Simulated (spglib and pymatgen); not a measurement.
Film: Hf6CoSb2, P-62m (No. 189), a = b = 7.7022 Å, c = 3.5556 Å, α = β = 90.00°, γ = 120.00°.

Substrate: TiO2, P4₂/mnm (No. 136), a = b = 4.5998 Å, c = 2.9592 Å, α = β = γ = 90.00°; face (001).

Task: Find a small coincidence cell for low-index faces of Hf6CoSb2 on TiO2 (001), and its misfit.

Result: This is not unique; one that fits is lattice matching after Zur and McGill, cells up to 250 Å², about 3 % in length and 1 % in angle, strain as put on the film; geometry alone, chemistry at the interface ignored.

```
film face  film meshes  substrate meshes  area (Å²)  side 1 (Å)  side 2 (Å)  angle (°)  strain 1 (%)  strain 2 (%)
---------  -----------  ----------------  ---------  ----------  ----------  ---------  ------------  ------------
(001)             none                 –          –           –           –          –             –             –
(100)                7                 9      190.4       10.29       18.97       77.5          -1.9          +1.2
(110)             none                 –          –           –           –          –             –             –
(101)             none                 –          –           –           –          –             –             –
```

TiO2: Structure: Materials Project mp-2657, relaxed with DFT.

Coordinates from mp-1206239 of the Materials Project (computed, not measured). (spglib and pymatgen; tolerance 0.01 Å.)
